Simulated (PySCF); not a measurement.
SiClI3, SMILES Cl[Si](I)(I)I. Geometry: PBE0-D3(BJ)/def2-SVP. The def2 effective core potentials stand for the cores of I; spin–orbit coupling is left out.

Question: Give the equilibrium geometry at PBE0-D3(BJ)/def2-SVP (PySCF confirms it by a frequency run) as bond lengths and angles, and its point group. (Estimate from the structure and the level; the computed values follow.)

Answer: point group C3v.
Atoms: Cl1 Si2 I3 I4 I5. Bonds (Å): Cl1–Si2 2.053, Si2–I3 2.432, Si2–I4 2.432, Si2–I5 2.432. Bond angles (°): Cl1–Si2–I3 108.8, Cl1–Si2–I4 108.8, Cl1–Si2–I5 108.8, I3–Si2–I4 110.1, I3–Si2–I5 110.1, I4–Si2–I5 110.1.
